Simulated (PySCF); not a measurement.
Gas-phase reaction: 2 H₂CSiH₂ + C₆H₆ → 2 H₃SiCCH + C₄H₆ (butadiene)

Method: PySCF energies plus ideal-gas RRHO corrections (1 bar). † marks an energy on the PBE0/def2-TZVP geometry and frequencies; other levels use their own. MP2 and CCSD(T) freeze the core. All species are closed-shell singlets. B3LYP is the form with VWN-RPA correlation. H₂CSiH₂: computed as isolated molecules; such fragments, hydroxides, amides, oligomers or adducts are transient or little studied in the gas. MP2 isn't extrapolated to the basis-set limit; its ΔH°(298 K) is 138.6 kJ in def2-SVP and 127.4 kJ in def2-TZVPP. CCSD(T) isn't extrapolated to the basis-set limit. The harmonic model lacks anharmonicity and excited electronic states, which grow with temperature; levels with a mode under 35 cm⁻¹ are left out. Internal rotation in C₄H₆ (butadiene) is treated as a harmonic vibration of one conformer, which makes the entropy rough.

```csv
level,"ΔE electronic, kJ","ΔH°(298 K), kJ","ΔS°(298 K), J/K","ΔG°(1600 K), kJ"
B3LYP/def2-TZVP†,133,116,54,10
BLYP/def2-TZVP†,125,108,54,2
CCSD(T)/def2-SVP†,145,129,54,23
HF/def2-TZVP†,55,38,54,-67
MP2/def2-SVP†,156,139,54,33
MP2/def2-TZVPP†,144,127,54,22
PBE/def2-TZVP†,182,165,54,59
PBE0/def2-SVP†,212,196,54,90
PBE0/def2-TZVP,182,165,54,59
LDA/def2-TZVP†,247,231,54,125
ωB97X-V/def2-TZVP†,143,126,54,20
```
ΔH° is lowest at HF/def2-TZVP† and highest at LDA/def2-TZVP†. No reference value is set beside these.
